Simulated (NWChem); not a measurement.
# C$_{3}$H$_{4}$ClF; SMILES C1C(C1)(F)Cl

Program: NWChem. Pople sets run with spherical d functions. STO-3G and 3-21G are far too small for this property and stand as cheap habits. Coordinates come from a PBE0/def2-SVP optimisation. Field at 589 nm.

Among these, which level gives the lowest value of “anisotropy (bohr³)”?
(A) B3LYP/def2-SVPD
(B) B3LYP/STO-3G
(C) B3LYP/6-31G*
(D) B3LYP/def2-SVP

B, B3LYP/STO-3G. Values: B3LYP/STO-3G 11.0; B3LYP/def2-SVPD 12.5; B3LYP/def2-SVP 12.6; B3LYP/6-31G* 14.5
